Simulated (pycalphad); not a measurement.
Freezing of Al-Cu-Mg alloys with rising Mg

CALPHAD calculation (pycalphad, COST 507 light-alloy database (1999)), 1 atm. The data set is of 1999 and partly superseded. Phase fractions are per mole of atoms.

Scheil-Gulliver runs (no diffusion in the solid, steps of 2 K) beside full equilibrium.

```tsv
alloy	liquidus (K)	Scheil, half solid (K)	Scheil, 80 % solid (K)	Scheil, invariant end (K)	liquid left at that end	equilibrium solidus (K)
Al-8.89Cu-1.91Mg (at.%)	872	813	792	776	0.12	786
Al-8.89Cu-3.82Mg (at.%)	863	797	at the invariant end	776	0.27	776
Al-8.89Cu-5.73Mg (at.%)	854	781	at the invariant end	776	0.44	776
```
